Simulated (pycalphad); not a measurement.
All values are pycalphad results on the COST 507 light-alloy database (1999) (1 atm), not direct measurements. The data set is of 1999 and partly superseded. Kinetics are ignored, which matters at the lower temperatures.

Cu-9.1Y (at.%): equilibrium cooling sequence

| T (°C) | phases above | phases below |
|---|---|---|
| 889.5 | LIQUID | FCC_A1 + LIQUID |
| 879.6 | FCC_A1 + LIQUID | CU6Y + FCC_A1 |

Changes were sought between steps of 40 K, so a narrower field can be missed.

Database names, with the compositions (at.%) that they take in these runs: CU6Y: Cu 86 Y 13. FCC_A1 is fcc.
